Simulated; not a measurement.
# Worked example: self-consistent single point of a (100) slab of La (cut from a parent of space group no. 194; 12 atoms in the cell) in the unnamed code

Method of the run: PBE, PAW files (plane waves; the unnamed code).

Input:

Input for a build of the unnamed code from before 0.2:
```yaml
# La
crystal:
  lattice:
    - [3.82212500, 0.00000000, 0.00000000]
    - [0.00000000, 12.12314100, 0.00000000]
    - [0.00000000, 0.00000000, 18.76720000]
  atoms:
    - { symbol: La, position: [0.75000000, 0.00000000, 0.32481700] }
    - { symbol: La, position: [0.75000000, 0.50000000, 0.32481700] }
    - { symbol: La, position: [0.25000000, 0.25000000, 0.38321100] }
    - { symbol: La, position: [0.25000000, 0.75000000, 0.26642200] }
    - { symbol: La, position: [0.25000000, 0.00000000, 0.50000000] }
    - { symbol: La, position: [0.25000000, 0.50000000, 0.50000000] }
    - { symbol: La, position: [0.75000000, 0.25000000, 0.55839400] }
    - { symbol: La, position: [0.75000000, 0.75000000, 0.44160600] }
    - { symbol: La, position: [0.75000000, 0.00000000, 0.67518300] }
    - { symbol: La, position: [0.75000000, 0.50000000, 0.67518300] }
    - { symbol: La, position: [0.25000000, 0.25000000, 0.73357800] }
    - { symbol: La, position: [0.25000000, 0.75000000, 0.61678900] }
kpoints:
  mp_grid:
    grid: [6, 2, 1]
hamiltonian:
  xc: pbe
  pseudopotentials:
    paw: { folder: ./paw }
    kind: paw
scf:
  occupations:
    method: fermi_dirac
    width: 0.01 Ry
output:
  forces: true
  eigenvalues: true
  stress: true
```

Log, with long lists cut:

```
WARN basis.ecutwfc = 420 eV, the default
WARN dft: RAYON_NUM_THREADS=1 ignored (pool sized by the plan → 1); use --threads N
scf.n_bands auto-derived: 95 (N_el = 132.0; filled up to band 66; 80 by the electrons, moments and atoms)
Pseudopotentials: kind: paw
Pseudopotential: La, paw, valence charge 11
Crystal: 12 atoms, lattice volume = 869.600 Å³
Basis set: ecut = 420 eV, 16995 PW (Γ), exchange–correlation on 54×180×256 points (8 copies of the dense FFT grid, shifted against one another)
Bands: 95, of which v1, the nominal top of the filled ones, is band 66 counted from 1 (65 counted from 0)
Symmetry: 8 space group operations
Space group: Pmma (ITA 51), of the structure as read, at distance tolerance 9.5e-5 Å
k-points: 8 of 12
Initial density: superposition of atomic densities (neutral atoms: chi_scale 0, normalization atom)
Initial wavefunctions: pseudopotential atomic-orbital guess
Eigensolver: davidson
Functional: x = pbe(κ = 0.804, μ = 0.2195149727645171), c = pbe(β = 0.06672455060314922)
SCF iter   1: F=—  HF=-75008.445765 eV  |F-HF|=—  |Δ(HF+E_count)|=         —  Δρ=2.21e-2  dr2=8.78e1  ethr=3.10e-3  ⟨swp⟩=10.0  Hψ=4541  notcnv=0
all-band conjugate gradients solve this SCF's bands
preconditioner: auto → LDOS
SCF iter   2: F=—  HF=-75003.652368 eV  |F-HF|=—  |Δ(HF+E_count)|=    4.79e0  Δρ=2.31e-2  dr2=9.14e1  ethr=3.10e-3  ⟨swp⟩=20.5  Hψ=8154  notcnv=1  defer=20
SCF iter   3: F=—  HF=-75000.504210 eV  |F-HF|=—  |Δ(HF+E_count)|=    3.15e0  Δρ=5.80e-3  dr2=6.41e0  ethr=3.10e-3  ⟨swp⟩=4.2  Hψ=3053  notcnv=0
SCF iter   4: F=—  HF=-74999.926618 eV  |F-HF|=—  |Δ(HF+E_count)|=   5.78e-1  Δρ=2.00e-3  dr2=3.62e-1  ethr=3.10e-3  ⟨swp⟩=9.2  Hψ=1763  notcnv=0  defer=19
SCF iter   5: F=—  HF=-74999.930373 eV  |F-HF|=—  |Δ(HF+E_count)|=   3.75e-3  Δρ=1.07e-3  dr2=1.81e-1  ethr=2.74e-4  ⟨swp⟩=7.6  Hψ=1817  notcnv=0  defer=18
SCF iter   6: F=—  HF=-74999.921346 eV  |F-HF|=—  |Δ(HF+E_count)|=   9.03e-3  Δρ=4.18e-4  dr2=1.75e-2  ethr=1.37e-4  ⟨swp⟩=2.9  Hψ=872  notcnv=0  defer=1
SCF iter   7: F=—  HF=-74999.920796 eV  |F-HF|=—  |Δ(HF+E_count)|=   5.51e-4  Δρ=1.07e-4  dr2=7.86e-4  ethr=1.32e-5  ⟨swp⟩=6.5  Hψ=1818  notcnv=0
SCF iter   8: F=—  HF=-74999.920738 eV  |F-HF|=—  |Δ(HF+E_count)|=   5.74e-5  Δρ=3.79e-5  dr2=7.89e-5  ethr=5.96e-7  ⟨swp⟩=14.2  Hψ=2774  notcnv=0
SCF iter   9: F=—  HF=-74999.920450 eV  |F-HF|=—  |Δ(HF+E_count)|=   2.88e-4  Δρ=1.94e-5  dr2=2.51e-5  ethr=5.98e-8  ⟨swp⟩=10.4  Hψ=2387  notcnv=0
SCF iter  10: F=—  HF=-74999.920451 eV  |F-HF|=—  |Δ(HF+E_count)|=   6.07e-7  Δρ=6.52e-6  dr2=1.58e-6  ethr=1.90e-8  ⟨swp⟩=4.4  Hψ=1493  notcnv=0
SCF iter  11: F=—  HF=-74999.920451 eV  |F-HF|=—  |Δ(HF+E_count)|=   8.11e-7  Δρ=2.95e-6  dr2=1.21e-6  ethr=1.19e-9  ⟨swp⟩=19.4  Hψ=3351  notcnv=0
SCF iter  12: F=—  HF=-74999.920451 eV  |F-HF|=—  |Δ(HF+E_count)|=   4.88e-7  Δρ=1.50e-6  dr2=3.81e-7  ethr=9.18e-10  ⟨swp⟩=3.4  Hψ=1017  notcnv=0
SCF iter  13: F=-74999.920452 eV  HF=-74999.920452 eV  |F-HF|=8.35e-9  |Δ(HF+E_count)|=   1.31e-6  Δρ=3.95e-7  dr2=1.25e-8  ethr=7.58e-11  ⟨swp⟩=29.8  Hψ=6735  notcnv=0
SCF 1 converged in 13 iterations: F = -74999.920452 eV  dr2 = 1.25e-8
SCF converged after 13 iterations
Free energy (F): -74999.920452 eV
Harris-Foulkes:  -74999.920452 eV  (|F-HF|=8.35e-9)
Internal energy: -74998.479314 eV  (E = F + TS)
E sigma→0 (E₀):  -74999.199883 eV
Entropy (-TS):   -1.441138 eV (-120.095 meV/atom)
Fermi energy:    4.292951 eV
--- Per-component energies (eV) ---
  E_band       = -1448.326100
  E_kinetic    = 2217.919353
  E_local      = -28709.327487  (includes V_loc(G=0)·N_el)
  E_nonlocal   = 1046.760369
  E_hartree    = 13294.849515
  E_xc         = -1700.595023
  E_vxc        = -1722.036553  (∫ρ·V_xc dr)
  E_paw        = -64994.699239  (= ΣΔE_a)
  E_vpaw       = -871.321443  (= ΣTr[D̂ρ^β])
  E_aug_tail   = -0.000008  (compensation charges beyond the density's cutoff)
  E_ewald      = 3846.613207
  E_smearing   = -1.441138  (= −TS)
  E_closure    = 0.000000  (closes the sum)
  Σ components = -74999.920452   (vs F -74999.920452, Δ=0.00e0)
--- Forces (eV/Å), atoms counted from 1 ---
  atom   1  La    -0.00000000    -0.07201439     0.13159897
  atom   2  La     0.00000000     0.07201439     0.13159897
  atom   3  La    -0.00000000     0.00000000     0.17755432
  atom   4  La     0.00000000    -0.00000000     0.26265096
  atom   5  La     0.00000000     0.00000000     0.00000000
  atom   6  La     0.00000000     0.00000000     0.00000000
  atom   7  La    -0.00000000    -0.00000000     0.06584629
  atom   8  La     0.00000000     0.00000000    -0.06584629
  atom   9  La     0.00000000     0.07201439    -0.13159897
  atom  10  La    -0.00000000    -0.07201439    -0.13159897
  atom  11  La    -0.00000000     0.00000000    -0.26265096
  atom  12  La     0.00000000    -0.00000000    -0.17755432
  max |Σ_I F_I| component: 1.11e-16 eV/Å
--- Stress (GPa, compression-positive) ---
       -1.076685      -0.000000       0.000000
       -0.000000      -0.787256      -0.000000
        0.000000      -0.000000      -0.863138
  P = ⅓ Tr σ = -0.9090 GPa (-9.090 kbar)
  The stress holds the Pulay correction. Without it, at fixed plane waves, as pw.x and ABINIT print it: P = -0.9114 GPa
--- Band table (eV; the first three rows and the last of 8) ---
  k-point 0: bands = ["-28.9413", "-28.9408", "-28.7697", "-28.7641", "-28.7630", "-28.7607", "-28.6110", "-28.6109", "-28.4225", "-28.3668", "-28.3658", "-28.3046", "-13.0135", "-12.9551", "-12.9011", "-12.8451", "-12.8222", "-12.6867", "-12.6188", [...]
  k-point 1: bands = ["-28.9407", "-28.9407", "-28.7767", "-28.7767", "-28.7518", "-28.7518", "-28.6115", "-28.6115", "-28.4064", "-28.4064", "-28.3233", "-28.3233", "-12.9049", "-12.9049", "-12.8808", "-12.8808", "-12.8108", "-12.8108", "-12.7256", [...]
  k-point 2: bands = ["-28.9257", "-28.9254", "-28.7554", "-28.7506", "-28.7500", "-28.7480", "-28.6015", "-28.6007", "-28.4031", "-28.3548", "-28.3540", "-28.3005", "-12.9369", "-12.8860", "-12.8546", "-12.8249", "-12.7660", "-12.6559", "-12.6553", [...]
  k-point 7: bands = ["-28.8781", "-28.8781", "-28.7110", "-28.7110", "-28.7097", "-28.7097", "-28.5720", "-28.5720", "-28.3183", "-28.3183", "-28.3163", "-28.3163", "-12.9772", "-12.9772", "-12.9181", "-12.9181", "-12.8655", "-12.8655", "-12.7883", [...]
```

The run converged in 13 iterations.

The starting cell comes from a database of computed structures (which also holds hypothetical and non-ambient phases and stackings), without a prior relaxation at this level. The slab is cut from that crystal, and its faces are unrelaxed. Its lattice was rescaled in the plane by a random factor within 2.5 % of one.

Cost on one core of a shared machine: roughly 70 s.
